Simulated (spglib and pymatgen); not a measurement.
Input:

```xyz
16
Lattice="7.5833 0.0000 0.0000 -3.7917 6.5674 0.0000 0.0000 0.0000 5.3064" Properties=species:S:1:pos:R:3 pbc="T T T"
Nb     5.6814     0.0000     3.9798
Nb     1.9020     0.0000     1.3266
Nb     2.8407     4.9202     1.3266
Nb     0.9510     1.6472     3.9798
Nb    -2.8407     4.9202     3.9798
Nb    -0.9510     1.6472     1.3266
Nb     3.7917     2.1891     2.6532
Nb     0.0000     4.3782     2.6532
Nb     0.0000     4.3782     0.0000
Nb     3.7917     2.1891     0.0000
Si     4.6063     0.0000     1.3266
Si     2.9770     0.0000     3.9798
Si     2.3032     3.9892     3.9798
Si     1.4885     2.5782     1.3266
Si    -2.3032     3.9892     1.3266
Si    -1.4885     2.5782     3.9798
```

Task: Reduce this cell to its standard setting and name the space group.

Result: Hexagonal, point group 6/mmm, Pearson symbol hP16; the primitive cell holds 16 atoms. Sites, in one of the equivalent choices of origin:

Space group P6₃/mcm (No. 193); a = b = 7.583 Å, c = 5.306 Å, α = β = 90.00°, γ = 120.00°

```json
[
 {"atom": "Nb", "site": "6g", "symmetry": "m2m", "x": "0.2508", "y": "0.2508", "z": "0.7500"},
 {"atom": "Nb", "site": "4d", "symmetry": "3.2", "x": "0.3333", "y": "0.6667", "z": "0.0000"},
 {"atom": "Si", "site": "6g", "symmetry": "m2m", "x": "0.3926", "y": "0.3926", "z": "0.2500"}
]
```

Coordinates from mp-567871 of the Materials Project (computed, not measured). Worked out with spglib and pymatgen to 0.01 Å.
